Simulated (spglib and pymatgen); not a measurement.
# PmCd$_{3}$ in Fm-3m

Space group Fm-3m (No. 225); a = 7.221 Å, b = 7.221 Å, c = 7.221 Å, α = 90.00°, β = 90.00°, γ = 90.00°

```csv
atom,site,symmetry,x,y,z
Pm,4a,m-3m,0.0000,0.0000,0.0000
Cd,8c,-43m,0.2500,0.2500,0.2500
Cd,4b,m-3m,0.5000,0.5000,0.5000
```

Q: Describe the stacking of atomic layers parallel to (110) and the surface mesh of an ideal cut.

A: Surface mesh 5.106 Å × 7.221 Å, angle 90.0°, area 36.87 Å². The stacking repeats (up to a lateral shift) every 2.553 Å. Layers (atoms within 0.1 Å grouped), per mesh:

```
layer  height (Å)   atoms  gap to next (Å)
-----  ----------  ------  ---------------
1            0.00  Cd3 Pm             2.55
```

Structure: Materials Project mp-862899, relaxed with DFT. By spglib and pymatgen, symprec 0.01 Å.
